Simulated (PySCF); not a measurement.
Gas-phase reaction: N₂ + N₂H₂ + i-Si₄H₁₀ = 4 HSiNH₂

Energies from PySCF, thermal terms from the rigid-rotor harmonic-oscillator model, ideal gas at 1 bar. † marks an energy on the PBE0/def2-TZVP geometry and frequencies; other levels use their own. MP2 freezes the core. 6-31G* has spherical d functions here. All species are closed-shell singlets. B3LYP is the form with VWN-RPA correlation. HSiNH₂: computed as isolated molecules; such fragments, hydroxides, amides, oligomers or adducts are transient or little studied in the gas. MP2 isn't extrapolated to the basis-set limit; its ΔH°(298 K) is 178.2 kJ in def2-SVP and 114.6 kJ in def2-TZVPP. The harmonic model lacks anharmonicity and excited electronic states, which grow with temperature; levels with a mode under 35 cm⁻¹ are left out. Internal rotation in i-Si₄H₁₀, HSiNH₂ is treated as a harmonic vibration of one conformer, which makes the entropy rough.

| level | ΔE electronic, kJ | ΔH°(298 K), kJ | ΔS°(298 K), J/K | ΔG°(1400 K), kJ |
|---|---|---|---|---|
| B3LYP/def2-TZVP† | 31 | 71 | 163 | -129 |
| HF/6-31G* | 148 | 186 | 166 | -21 |
| HF/def2-TZVP† | 101 | 141 | 163 | -60 |
| MP2/def2-TZVPP† | 75 | 115 | 163 | -86 |
| PBE/def2-SVP | 92 | 130 | 164 | -71 |
| PBE/def2-TZVP† | 67 | 106 | 163 | -94 |
| LDA/def2-TZVP† | 13 | 52 | 163 | -148 |
| ωB97M-V/def2-TZVP† | 27 | 67 | 163 | -133 |
| ωB97X-V/def2-TZVP† | 112 | 151 | 163 | -49 |
ΔH° is lowest at LDA/def2-TZVP† and highest at HF/6-31G*. No reference value is set beside these.
